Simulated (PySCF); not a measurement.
trifluoroiodomethane (CF3I), singlet, at a GFN2-xTB geometry (core potentials on I); B3LYP/def2-SVP run with PySCF.

PySCF was given this input:
```python
from pyscf import gto, scf, dft

mol = gto.M(
    atom='''
F    -1.66535810    1.18875203   -0.23640787
C    -1.18219702   -0.02355094   -0.03090795
F    -1.66741670   -0.47662579    1.11129972
F    -1.60546198   -0.81050249   -1.00399960
I     0.97240214    0.01937154    0.02542297
''',
    basis='def2-svp',
    ecp={'I': 'def2-svp'},
    verbose=4,
)

mf = dft.RKS(mol)
mf.xc = 'b3lyp'
mf.kernel()
```

Question: Predict the main parts of the log of this PySCF run.

Answer: 
```
PySCF version 2.14.0

[INPUT] verbose = 4
[INPUT] num. atoms = 5
[INPUT] num. electrons = 58
[INPUT] charge = 0
[INPUT] spin (= nelec alpha-beta = 2S) = 0
[INPUT] symmetry False subgroup None
[INPUT] Mole.unit = angstrom
[INPUT] Symbol           X                Y                Z      unit          X                Y                Z       unit  Magmom
[INPUT]  1 F     -1.665358100000   1.188752030000  -0.236407870000 AA   -3.147070708326   2.246415766721  -0.446746127992 Bohr   0.0
[INPUT]  2 C     -1.182197020000  -0.023550940000  -0.030907950000 AA   -2.234028593077  -0.044504826576  -0.058407560572 Bohr   0.0
[INPUT]  3 F     -1.667416700000  -0.476625790000   1.111299720000 AA   -3.150960898526  -0.900692207004   2.100052113106 Bohr   0.0
[INPUT]  4 F     -1.605461980000  -0.810502490000  -1.003999600000 AA   -3.033883445602  -1.531627729378  -1.897284273173 Bohr   0.0
[INPUT]  5 I      0.972402140000   0.019371540000   0.025422970000 AA    1.837573727541   0.036606905211   0.048042450573 Bohr   0.0

nuclear repulsion = 285.021610174811
number of shells = 34
number of NR pGTOs = 157
number of NR cGTOs = 82
basis = def2-svp
ecp = {'I': 'def2-svp'}

******** <class 'pyscf.dft.rks.RKS'> ********
method = RKS
initial guess = minao
damping factor = 0
level_shift factor = 0
DIIS = <class 'pyscf.scf.diis.CDIIS'>
diis_start_cycle = 1
diis_space = 8
diis_damp = 0
SCF conv_tol = 1e-09
SCF conv_tol_grad = None
SCF max_cycles = 50
direct_scf = True
direct_scf_tol = 1e-13
XC library pyscf.dft.libxc version 7.1.2
    S. Lehtola, C. Steigemann, M. J. T. Oliveira, and M. A. L. Marques,  SoftwareX 7, 1–5 (2018)
XC functionals = b3lyp
    P. J. Stephens, F. J. Devlin, C. F. Chabalowski, and M. J. Frisch,  J. Phys. Chem. 98, 11623 (1994)
radial grids:
    Treutler-Ahlrichs [JCP 102, 346 (1995); DOI:10.1063/1.469408] (M4) radial grids

becke partition: Becke, JCP 88, 2547 (1988); DOI:10.1063/1.454033
pruning grids: <function nwchem_prune>
grids dens level: 3
symmetrized grids: False
atomic radii adjust function: <function treutler_atomic_radii_adjust>
small_rho_cutoff = 0
Set gradient conv threshold to 3.16228e-05
Initial guess from minao.
tot grids = 78864
init E= -604.679416264533
  HOMO = -0.779097301357524  LUMO = -0.642288141258533  gap/eV = 3.72277
cycle= 1 E= -633.412771154465  delta_E= -28.7  |g|= 3.04  |ddm|=  8.6
  HOMO = -0.0520296385906791  LUMO = -0.014448843876238  gap/eV = 1.02263
cycle= 2 E= -628.378615357951  delta_E= 5.03  |g|= 4.57  |ddm|= 9.22
  HOMO = -0.186279053914784  LUMO = 0.109139637595163  gap/eV = 8.03875
cycle= 3 E= -634.568939842  delta_E= -6.19  |g|= 1.43  |ddm|= 6.75
  HOMO = -0.306000511679381  LUMO = -0.118762969077984  gap/eV = 5.09499
cycle= 4 E= -635.116987163162  delta_E= -0.548  |g|= 0.371  |ddm|= 2.13
  HOMO = -0.274197264420625  LUMO = -0.065835740202612  gap/eV = 5.66981
cycle= 5 E= -635.149675857207  delta_E= -0.0327  |g|= 0.16  |ddm|= 0.508
  HOMO = -0.284786420016107  LUMO = -0.0729256435751005  gap/eV = 5.76503
cycle= 6 E= -635.153859526709  delta_E= -0.00418  |g|= 0.0612  |ddm|= 0.144
  HOMO = -0.287867933340308  LUMO = -0.0713582221458395  gap/eV = 5.89153
cycle= 7 E= -635.154559794159  delta_E= -0.0007  |g|= 0.0166  |ddm|= 0.0427
  HOMO = -0.289406283396791  LUMO = -0.0710074416166897  gap/eV = 5.94294
cycle= 8 E= -635.154648167034  delta_E= -8.84e-05  |g|= 0.004  |ddm|= 0.0308
  HOMO = -0.288663350883045  LUMO = -0.0705849265892731  gap/eV = 5.93422
cycle= 9 E= -635.154653673638  delta_E= -5.51e-06  |g|= 0.000258  |ddm|= 0.00672
  HOMO = -0.288669792840636  LUMO = -0.0705886082669558  gap/eV = 5.93429
cycle= 10 E= -635.154653684869  delta_E= -1.12e-08  |g|= 2.74e-05  |ddm|= 0.000282
  HOMO = -0.28867646336444  LUMO = -0.070595326830329  gap/eV = 5.93429
cycle= 11 E= -635.154653685097  delta_E= -2.28e-10  |g|= 5.05e-06  |ddm|= 4.81e-05
  HOMO = -0.288675422566775  LUMO = -0.0705948847823556  gap/eV = 5.93427
Extra cycle  E= -635.154653685096  delta_E= 1.36e-12  |g|= 5.53e-06  |ddm|= 1.27e-05
converged SCF energy = -635.154653685096
```
